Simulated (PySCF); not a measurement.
Gas-phase reaction: 3 B + N + 2 NH3 → 3 HBNH

Method: PySCF energies plus ideal-gas RRHO corrections (1 bar). † marks an energy on the PBE0/def2-TZVP geometry and frequencies; other levels use their own. CCSD(T) freezes the core. Open shells (unrestricted): B (multiplicity 2), N (multiplicity 4); the rest are closed-shell singlets. Spin-orbit splitting is ignored; it lowers the true energy and changes the entropy of B. B3LYP is the form with VWN-RPA correlation. HBNH: computed as isolated molecules; such fragments, hydroxides, amides, oligomers or adducts are transient or little studied in the gas. CCSD(T) isn't extrapolated to the basis-set limit.

r2SCAN/def2-TZVP† gives ΔH°(298 K) = -1992 kJ.

**Question.** What do B3LYP/def2-TZVP†, PBE/def2-SVP, CCSD(T)/def2-SVP† give?

**Answer.** B3LYP/def2-TZVP†: -1993 kJ; PBE/def2-SVP: -2125 kJ; CCSD(T)/def2-SVP†: -1901 kJ. For scale, ΔH°(298 K) is -1992 kJ at this level, -1996 kJ at ωB97M-V/def2-TZVP†, and runs from -3146 to -1437 kJ over the 20 levels computed.
